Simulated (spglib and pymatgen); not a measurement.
Simulated powder pattern, Co Kα, λ = 1.79026 Å (kinematic, ideal powder, no thermal factors, no anomalous dispersion; the 14 strongest lines at most, above 1 %, up to 2θ = 90°):

| 2θ (°) | I/Imax (%) |
|---|---|
| 24.83 | 50 |
| 26.33 | 28 |
| 28.16 | 28 |
| 43.73 | 7.4 |
| 47.62 | 41 |
| 51.77 | 87 |
| 52.83 | 100 |
| 54.20 | 30 |
| 58.24 | 43 |
| 60.49 | 16 |
| 66.63 | 22 |
| 69.34 | 7.6 |
| 83.15 | 13 |
| 86.33 | 19 |

Question: Pick the candidate that matches the pattern.
A) MgSe, Fm-3m (No. 225), a = b = c = 5.4675 Å, α = β = γ = 90.00°
B) Mg2Si, Fm-3m (No. 225), a = b = c = 6.3396 Å, α = β = γ = 90.00°
C) MgCo2, P6₃/mmc (No. 194), a = b = 4.8072 Å, c = 7.8604 Å, α = β = 90.00°, γ = 120.00°
D) MgTe, F-43m (No. 216), a = b = c = 6.4640 Å, α = β = γ = 90.00°

Answer: C, MgCo2, P6₃/mmc (No. 194), a = b = 4.8072 Å, c = 7.8604 Å, α = β = 90.00°, γ = 120.00°

Other candidates: MgSe, DFT-relaxed, Materials Project mp-10760; Mg2Si, DFT-relaxed, Materials Project mp-1367; MgTe, DFT-relaxed, Materials Project mp-13033.

Structure: Materials Project mp-864931, relaxed with DFT. (spglib and pymatgen; tolerance 0.01 Å.)
